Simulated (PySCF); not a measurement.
Gas-phase reaction: 2 SiCl4 + 6 CCl2 → Si2C + 5 CCl4

Energies from PySCF (xtb for GFN2), thermal terms from the rigid-rotor harmonic-oscillator model, ideal gas at 1 bar. 'Table' is the NASA 1993 thermochemical table (part measured, part estimated). S°(298 K) at PBE0/def2-TZVP differs from the NASA 1993 table for Si2C (+23 J/mol/K); whether the harmonic model or the table's entry is off was not settled. † marks an energy on the PBE0/def2-TZVP geometry and frequencies; other levels use their own. CCSD(T) freezes the core. All species are closed-shell singlets. CCSD(T) isn't extrapolated to the basis-set limit; its ΔH°(298 K) is -51.0 kJ in def2-SVP and 56.6 kJ in def2-TZVPP. The harmonic model lacks anharmonicity and excited electronic states, which grow with temperature; levels with a mode under 35 cm⁻¹ are left out. The table's entry may be an old estimate for SiCl4, CCl2, Si2C (not checked at source). Warning, large T1 diagnostic: CCl2, Si2C (CCSD(T)/def2-SVP†). Warning, point group unlike the PBE0 one: Si2C (GFN2-xTB).

ΔH° and ΔS° at 298 K: table -49 kJ, -461 J/K; BLYP/def2-TZVP† 171 kJ, -439 J/K; CCSD(T)/def2-SVP† -51 kJ, -439 J/K; GFN2-xTB -19 kJ, -424 J/K; HF/def2-TZVP† 312 kJ, -439 J/K; PBE/def2-TZVP† 53 kJ, -439 J/K.

Problem. With the heat capacities included, give log10 K at 800, 1000, 1200, 1800, 2000 K for each.

Solution. 
| T (K) | table | BLYP/def2-TZVP† | CCSD(T)/def2-SVP† | GFN2-xTB | HF/def2-TZVP† | PBE/def2-TZVP† |
|---|---|---|---|---|---|---|
| 800 | -20.6 | -33.8 | -19.3 | -20.4 | -43.0 | -26.1 |
| 1000 | -21.1 | -31.5 | -19.9 | -20.4 | -38.8 | -25.3 |
| 1200 | -21.4 | -29.8 | -20.2 | -20.3 | -36.0 | -24.7 |
| 1800 | -21.9 | -26.9 | -20.5 | -20.0 | -31.0 | -23.5 |
| 2000 | -22.0 | -26.3 | -20.5 | -19.9 | -30.0 | -23.2 |
Ten kJ in ΔG° is worth 0.65 decades in K at 800 K and 0.26 at 2000 K. Holding ΔH° and ΔS° at their 298 K values would give -22.8 (table), -27.4 (BLYP/def2-TZVP†), -21.6 (CCSD(T)/def2-SVP†) at 2000 K.
